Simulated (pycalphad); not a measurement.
Source of the numbers: pycalphad with the COST 507 light-alloy database (1999); pressure 1 atm. The database dates from 1999; later assessments differ in places, in temperatures and in the compounds included. Kinetics are ignored, which matters at the lower temperatures.

Molar enthalpy of Zr-5.109Al (wt.%) in equilibrium (SER reference):

```
T (K)  H (kJ/mol)           phases
-----  ----------  ---------------
2300        71.72           LIQUID
2200        67.66           LIQUID
2100        63.61           LIQUID
2000        59.61           LIQUID
1950        57.63           LIQUID
1900        54.54  LIQUID + BCC_A2
1800        40.92  BCC_A2 + LIQUID
1750        34.64           BCC_A2
1700        33.06           BCC_A2
1600        29.95           BCC_A2
1500        26.90           BCC_A2
1400        23.92           BCC_A2
1300        20.05   BCC_A2 + ALZR2
1200        12.47   HCP_A3 + ALZR3
1100         8.49   HCP_A3 + ALZR3
1000         4.81   HCP_A3 + ALZR3
900          1.31   ALZR3 + HCP_A3
800         -2.02   ALZR3 + HCP_A3
700         -5.19   ALZR3 + HCP_A3
600         -8.22   ALZR3 + HCP_A3
500        -11.14   ALZR3 + HCP_A3
```

Cooling from 1950 K to 1750 K, across the freezing range, releases 23.0 kJ/mol, or 283 J/g. The slope is 40 J/(mol K) in the liquid and 32 J/(mol K) just below the solidus, where it includes any heat of precipitation. Liquidus 1910 K, solidus 1758 K. Changes were sought between steps of 50 K, so a narrower field can be missed.

Database names, with the compositions (at.%) that they take in these runs: ALZR2: Zr 67 Al 33; ALZR3: Zr 75 Al 25. BCC_A2 is bcc; HCP_A3 is hcp.
